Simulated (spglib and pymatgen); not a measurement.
```yaml
crystal:
  lattice:
    - [5.92502, 0.00000, 0.00000]
    - [-2.96251, 5.13122, 0.00000]
    - [0.00000, 0.00000, 4.76580]
  atoms:
    - { symbol: Rb, position: [0.33333, 0.66667, 0.71098] }
    - { symbol: Rb, position: [0.66667, 0.33333, 0.28902] }
    - { symbol: Pt, position: [0.00000, 0.00000, 0.00000] }
    - { symbol: F, position: [0.83977, 0.16023, 0.77722] }
    - { symbol: F, position: [0.16023, 0.83977, 0.22278] }
    - { symbol: F, position: [0.83977, 0.67954, 0.77722] }
    - { symbol: F, position: [0.16023, 0.32046, 0.22278] }
    - { symbol: F, position: [0.32046, 0.16023, 0.77722] }
    - { symbol: F, position: [0.67954, 0.83977, 0.22278] }
```

### Question
Give the reciprocal lattice vectors (with 2π) and the volume of the Brillouin zone.

### Answer
rows in 1/Å:
```
1.0604  0.6123  0.0000
0.0000  1.2245  0.0000
0.0000  0.0000  1.3184
```

Zone volume 1.712 Å⁻³.

### Question
Reduce the Γ-centred 6×6×6 Monkhorst–Pack mesh by symmetry and time reversal: how many points are left?

### Answer
34 of 216.

The structure is the DFT-relaxed one (GGA, GGA+U or r2SCAN) of Materials Project entry mp-8192. Worked out with spglib and pymatgen to 0.01 Å.
